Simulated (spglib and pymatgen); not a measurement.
```cif
data_Ag8O24Te8Tl8
_chemical_formula_sum 'Tl8 Ag8 Te8 O24'
_space_group_name_H-M_alt 'Iba2'
_space_group_IT_number 45
_space_group_name_Hall 'I 2 -2c'
_cell_length_a 11.31183
_cell_length_b 15.31594
_cell_length_c 5.27447
_cell_angle_alpha 90.000
_cell_angle_beta 90.000
_cell_angle_gamma 90.000
loop_
_space_group_symop_operation_xyz
  'x, y, z'
  '-x, -y, z'
  '-x, y, z+1/2'
  'x, -y, z+1/2'
  'x+1/2, y+1/2, z+1/2'
  '-x+1/2, -y+1/2, z+1/2'
  '-x+1/2, y+1/2, z'
  'x+1/2, -y+1/2, z'
loop_
_atom_site_label
_atom_site_type_symbol
_atom_site_symmetry_multiplicity
_atom_site_Wyckoff_symbol
_atom_site_fract_x
_atom_site_fract_y
_atom_site_fract_z
_atom_site_occupancy
Tl1 Tl 8 c 0.12382 0.40589 0.48979 1
Ag1 Ag 8 c 0.11667 0.25514 0.00285 1
Te1 Te 8 c 0.13467 0.10671 0.51856 1
O1 O 8 c 0.11073 0.22852 0.47523 1
O2 O 8 c 0.30134 0.10456 0.45855 1
O3 O 8 c 0.13987 0.10444 0.88042 1
```

Task: How many optical modes are there at Γ, of which symmetry, and which show in IR and Raman spectra?

Result: Point group mm2, 24 atoms in the primitive cell, 72 modes. Γ = 18A1 + 18A2 + 18B1 + 18B2. Acoustic: A1 + B1 + B2. IR active: 17A1 + 17B1 + 17B2. Raman active: 17A1 + 18A2 + 17B1 + 17B2. Silent: none. (Labels as in phonopy's character tables, standard setting.)

Coordinates from mp-1191720 of the Materials Project (computed, not measured). Analysis: spglib and pymatgen, 0.01 Å.
